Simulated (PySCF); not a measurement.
Gas-phase reaction: BCl + H2 → BH2Cl

Method: PySCF energies plus ideal-gas RRHO corrections (1 bar). † marks an energy on the PBE0/def2-TZVP geometry and frequencies; other levels use their own. MP2 and CCSD(T) freeze the core. All species are closed-shell singlets. B3LYP is the form with VWN-RPA correlation. BH2Cl: computed as isolated molecules; such fragments, hydroxides, amides, oligomers or adducts are transient or little studied in the gas. MP2 isn't extrapolated to the basis-set limit. CCSD(T) isn't extrapolated to the basis-set limit.

```tsv
level	ΔH°(298 K), kJ
B3LYP/def2-TZVP†	-272
BLYP/def2-TZVP†	-256
CCSD(T)/def2-SVP†	?
CCSD(T)/def2-TZVPP†	-254
M06-2X/def2-TZVP†	-274
MP2/def2-TZVPP†	?
PBE/def2-SVP	?
PBE0/def2-QZVP†	?
PBE0/def2-SVP†	-297
r2SCAN/def2-TZVP†	-281
```

Q: Complete the blanks.

A: 
- CCSD(T)/def2-SVP†, ΔH°(298 K), kJ: -258
- MP2/def2-TZVPP†, ΔH°(298 K), kJ: -277
- PBE/def2-SVP, ΔH°(298 K), kJ: -283
- PBE0/def2-QZVP†, ΔH°(298 K), kJ: -286
